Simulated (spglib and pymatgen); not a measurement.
Space group P-1 (No. 2); a = 7.0946 Å, b = 7.1298 Å, c = 10.3786 Å, α = 99.23°, β = 95.93°, γ = 92.90°

```
atom  site  symmetry       x       y       z
----  ----  --------  ------  ------  ------
Sr      2i         1  0.3501  0.7486  0.0206
Sr      2i         1  0.3404  0.3884  0.6368
V       2i         1  0.6405  0.1112  0.3355
V       2i         1  0.1595  0.2357  0.9619
V       2i         1  0.1328  0.4274  0.2648
Bi      2i         1  0.1507  0.9286  0.3596
O       2i         1  0.0087  0.6056  0.3453
O       2i         1  0.0285  0.3402  0.0957
O       2i         1  0.5807  0.2533  0.4743
O       2i         1  0.7000  0.2622  0.2322
O       2i         1  0.0294  0.8788  0.1492
O       2i         1  0.3188  0.0866  0.0118
O       2i         1  0.5425  0.0596  0.7349
O       2i         1  0.1674  0.0259  0.6046
O       2i         1  0.7001  0.6026  0.0976
O       2i         1  0.3386  0.5392  0.2385
O       2i         1  0.1742  0.2563  0.3651
```

Q: With the formal charges Sr +2, V +5, Bi +3, O -2, give the electrostatic site potentials and the Ewald energy per formula unit.

A: Ewald energy -759.05 eV per Sr2V3BiO11 (-73237 kJ/mol). Potentials: Sr (2i at 0.350, 0.749, 0.021) -22.45 V, Sr (2i at 0.340, 0.388, 0.637) -21.77 V, V (2i at 0.640, 0.111, 0.336) -52.24 V, V (2i at 0.160, 0.236, 0.962) -51.58 V, V (2i at 0.133, 0.427, 0.265) -51.83 V, Bi (2i) -29.35 V, O (2i at 0.009, 0.606, 0.345) 25.28 V, O (2i at 0.029, 0.340, 0.096) 31.79 V, O (2i at 0.581, 0.253, 0.474) 25.15 V, O (2i at 0.700, 0.262, 0.232) 24.29 V, O (2i at 0.029, 0.879, 0.149) 26.42 V, O (2i at 0.319, 0.087, 0.012) 24.56 V, O (2i at 0.542, 0.060, 0.735) 24.26 V, O (2i at 0.167, 0.026, 0.605) 25.79 V, O (2i at 0.700, 0.603, 0.098) 23.98 V, O (2i at 0.339, 0.539, 0.238) 24.60 V, O (2i at 0.174, 0.256, 0.365) 25.58 V (zero of potential: the cell average). This is the point-charge term alone, without repulsion, polarisation or covalency.

Coordinates from mp-556533 of the Materials Project (computed, not measured). By spglib and pymatgen, symprec 0.01 Å.
